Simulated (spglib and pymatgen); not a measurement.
# NdCuGe₂ in Cmcm

Space group Cmcm (No. 63); a = 4.265 Å, b = 17.218 Å, c = 4.194 Å, α = β = γ = 90.00°

```
atom  site  symmetry       x       y       z
----  ----  --------  ------  ------  ------
Nd      4c       m2m  0.0000  0.1044  0.2500
Cu      4c       m2m  0.0000  0.3240  0.2500
Ge      4c       m2m  0.0000  0.4611  0.2500
Ge      4c       m2m  0.0000  0.2493  0.7500
```

Q: Generate every atomic position in the conventional cell.

A: 16 atoms, in fractional coordinates:

```
atom       x       y       z
----  ------  ------  ------
Nd    0.0000  0.1044  0.2500
Nd    0.0000  0.8956  0.7500
Nd    0.5000  0.3956  0.7500
Nd    0.5000  0.6044  0.2500
Cu    0.0000  0.3240  0.2500
Cu    0.0000  0.6760  0.7500
Cu    0.5000  0.1760  0.7500
Cu    0.5000  0.8240  0.2500
Ge    0.0000  0.4611  0.2500
Ge    0.0000  0.5389  0.7500
Ge    0.5000  0.0389  0.7500
Ge    0.5000  0.9611  0.2500
Ge    0.0000  0.2493  0.7500
Ge    0.0000  0.7507  0.2500
Ge    0.5000  0.2507  0.2500
Ge    0.5000  0.7493  0.7500
```

Structure: Materials Project mp-1084813, relaxed with DFT. Analysis: spglib and pymatgen, 0.01 Å.
